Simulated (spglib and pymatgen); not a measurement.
**LiF: a form to analyse**

LiF: hexagonal, a = 3.0609 Å, b = 3.0609 Å, c = 4.8073 Å, α = 90.00°, β = 90.00°, γ = 120.00°.

Problem. Give the spacings of the planes (032) and (133) and the angle between them.

Solution. d(032) = 0.829 Å, d(133) = 0.668 Å, angle between normals 13.6°; both lie in the zone [3 2 -3].

Problem. Compute d for (0 1 -1) and (2 3 -1) and their interplanar angle.

Solution. d(0 1 -1) = 2.321 Å, d(2 3 -1) = 0.603 Å, angle between normals 30.9°; both lie in the zone [1 -1 -1].

Problem. Compute d for (311) and (2 3 -2) and their interplanar angle.

Solution. d(311) = 0.727 Å, d(2 3 -2) = 0.590 Å, angle between normals 32.1°; both lie in the zone [-5 8 7].

Structure: Materials Project mp-1185301, relaxed with DFT. By spglib and pymatgen, symprec 0.01 Å.
